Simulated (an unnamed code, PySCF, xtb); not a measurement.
Isomers of H4Si2: 1 is [SiH2]=[SiH2], 2 is [SiH][SiH3]; one conformer of each (the lowest of an xTB search), B3LYP-D3(BJ)/def2-TZVP minima.
Isomer 1 (charge 0, multiplicity 1):
```xyz
6

Si     1.07253     0.02753    -0.11886
Si    -1.07253    -0.02747     0.11887
H      1.82712     1.18693     0.40257
H      1.84031    -1.23316    -0.03709
H     -1.84045     1.23313     0.03707
H     -1.82697    -1.18696    -0.40257
```
Isomer 2 (charge 0, multiplicity 1):
```xyz
6

Si     1.70935     0.80713     0.07067
Si    -0.57895     0.10256    -0.04587
H      2.10734    -0.65966     0.17700
H     -1.55417     1.21393    -0.18004
H     -0.76203    -0.80719    -1.21055
H     -0.92154    -0.65677     1.18877
```

```
level                                  electronic energy of isomer 2 less that of isomer 1 (kcal/mol)  minus CCSD(T)/CBS(cc-pV(T+d)Z, cc-pV(Q+d)Z)   cost
-------------------------------------  --------------------------------------------------------------  -------------------------------------------  -----
GFN1-xTB                                                                                        -9.54                                       -17.22      -
HF/cc-pV(D+d)Z                                                                                  -1.73                                        -9.42      -
SVWN5/def2-TZVPP                                                                                12.28                                         4.59   ×0.9
PBE-D3(BJ)/def2-TZVPP                                                                            9.79                                         2.10     ×1
BLYP/def2-TZVPP                                                                                  7.53                                        -0.15     ×1
BLYP-D4/def2-TZVPP                                                                               8.02                                         0.33     ×1
r2SCAN/def2-TZVPP                                                                               10.72                                         3.03     ×2
B3LYP/def2-TZVPP                                                                                 6.35                                        -1.34     ×2
B3LYP-D3(BJ)/def2-TZVPP                                                                          6.75                                        -0.93     ×2
PBE0/def2-TZVPP                                                                                  7.80                                         0.12     ×2
BHLYP/def2-TZVPP                                                                                 4.03                                        -3.66     ×2
BHLYP-D4/def2-TZVPP                                                                              4.41                                        -3.27     ×2
CAM-B3LYP-D3(BJ)/def2-TZVPP                                                                      4.87                                        -2.81     ×2
CAM-B3LYP-D4/def2-TZVPP                                                                          4.88                                        -2.81     ×2
wB97X-V/def2-TZVPP                                                                               3.88                                        -3.80     ×4
wB97M-V/def2-TZVPP                                                                               3.76                                        -3.93     ×5
B2PLYP-D3(BJ)/def2-TZVPP                                                                         7.19                                        -0.50     ×2
SCS-MP2/cc-pV(D+d)Z                                                                              5.00                                        -2.69      -
SCS-MP2/cc-pV(T+d)Z                                                                              5.58                                        -2.10      -
CCSD(T)/CBS(cc-pV(T+d)Z, cc-pV(Q+d)Z)                                                            7.69                                         0.00  ×200*
```

 The comparison column counts from a level with limits of its own.

The rows run from -9.54 (GFN1-xTB) to 12.28 kcal/mol (SVWN5/def2-TZVPP). The dispersion term adds 0.48 in BLYP-D4, 0.40 in B3LYP-D3(BJ), 0.38 in BHLYP-D4. The 8 functionals in def2-TZVPP without D3 or D4 span 8.52, from wB97M-V to SVWN5.

No zero-point or thermal terms.

Frozen-core correlation. CBS: X⁻³ extrapolation of the correlation energy, Hartree–Fock from the larger set.

Codes used: the unnamed code with Gaussian orbitals; PySCF for the dispersion terms; xtb for the GFN methods. Values without a source in brackets are computed.

Costs are rough ratios of core time to PBE/def2-TZVPP (about 1.2 s over the structures, on one shared machine); a dash marks a level with no comparable run of its own. A star marks coupled-cluster runs past 200 virtual orbitals, where the program's memory plan changes under this machine's limit, so their costs aren't comparable with smaller runs.
